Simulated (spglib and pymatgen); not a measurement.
# LuVO$_{4}$: a form to analyse

```cif
data_Lu4O16V4
_chemical_formula_sum 'Lu4 V4 O16'
_space_group_name_H-M_alt 'C2/c'
_space_group_IT_number 15
_space_group_name_Hall '-C 2yc'
_cell_length_a 7.04164
_cell_length_b 11.04185
_cell_length_c 4.98112
_cell_angle_alpha 90.000
_cell_angle_beta 134.077
_cell_angle_gamma 90.000
loop_
_space_group_symop_operation_xyz
  'x, y, z'
  '-x, -y, -z'
  '-x, y, -z+1/2'
  'x, -y, z+1/2'
  'x+1/2, y+1/2, z'
  '-x+1/2, -y+1/2, -z'
  '-x+1/2, y+1/2, -z+1/2'
  'x+1/2, -y+1/2, z+1/2'
loop_
_atom_site_label
_atom_site_type_symbol
_atom_site_symmetry_multiplicity
_atom_site_Wyckoff_symbol
_atom_site_fract_x
_atom_site_fract_y
_atom_site_fract_z
_atom_site_occupancy
Lu1 Lu 4 e 0.00000 0.12583 0.25000 1
V1 V 4 e 0.00000 0.61992 0.25000 1
O1 O 8 f 0.35214 0.20534 0.36034 1
O2 O 8 f 0.26049 0.45779 0.16754 1
```

### Question
With the formal charges Lu +3, V +5, O -2, give the electrostatic site potentials and the Ewald energy per formula unit.

### Answer
Ewald energy -284.66 eV per LuVO4 (-27466 kJ/mol). Potentials: Lu (4e) -33.48 V, V (4e) -53.47 V, O (8f at 0.352, 0.205, 0.360) 25.01 V, O (8f at 0.260, 0.458, 0.168) 25.37 V (zero of potential: the cell average). This is the point-charge term alone, without repulsion, polarisation or covalency.

The structure is the DFT-relaxed one (GGA, GGA+U or r2SCAN) of Materials Project entry mp-1180452. Worked out with spglib and pymatgen to 0.01 Å.
